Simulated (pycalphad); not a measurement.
All values are pycalphad results on the COST 507 light-alloy database (1999) (1 atm), not direct measurements. The data set is of 1999 and partly superseded.

Question: How does the equilibrium phase assembly of Zn-58.45Mg (wt.%) change on cooling from 877 °C to 77 °C?

Answer: 
```csv
T (°C),phases above,phases below
450.9,liquid,hcp + liquid
341.0,hcp + liquid,hcp + MG7ZN3
322 ± 5,hcp + MG7ZN3,hcp + MGZN
```
Changes were sought between steps of 40 K, so a narrower field can be missed.

Database names, with the compositions (at.%) that they take in these runs: MGZN: Zn 52 Mg 48.
